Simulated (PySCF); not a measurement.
Gas-phase reaction: CuCl + HCl ⇌ CuH + Cl2

Method: PySCF energies plus ideal-gas RRHO corrections (1 bar). † marks an energy on the PBE0/def2-TZVP geometry and frequencies. CCSD(T) freezes the core. All species are closed-shell singlets. B3LYP is the form with VWN-RPA correlation. Cu: all electrons, no relativistic terms. CCSD(T) isn't extrapolated to the basis-set limit; its ΔH°(298 K) is 318.5 kJ in def2-SVP and 299.2 kJ in def2-TZVPP. The harmonic model lacks anharmonicity and excited electronic states, which grow with temperature; levels with a mode under 35 cm⁻¹ are left out. Warning, large T1 diagnostic: CuCl, CuH (CCSD(T)/def2-TZVPP†).

ΔH° and ΔS° at 298 K: B3LYP/def2-TZVP† 272 kJ, -5 J/K; CCSD(T)/def2-TZVPP† 299 kJ, -5 J/K; HF/def2-TZVP† 350 kJ, -5 J/K; M06-2X/def2-TZVP† 306 kJ, -5 J/K.

### Question
With the heat capacities included, give log10 K (1 bar) at 500, 600, 1200, 1400, 2500 K from B3LYP/def2-TZVP†, CCSD(T)/def2-TZVPP†, HF/def2-TZVP†, M06-2X/def2-TZVP†.

### Answer
```tsv
T (K)	B3LYP/def2-TZVP†	CCSD(T)/def2-TZVPP†	HF/def2-TZVP†	M06-2X/def2-TZVP†
500	-28.7	-31.5	-36.8	-32.2
600	-24.0	-26.3	-30.7	-26.9
1200	-12.1	-13.3	-15.5	-13.6
1400	-10.4	-11.4	-13.3	-11.7
2500	-5.9	-6.5	-7.5	-6.6
```
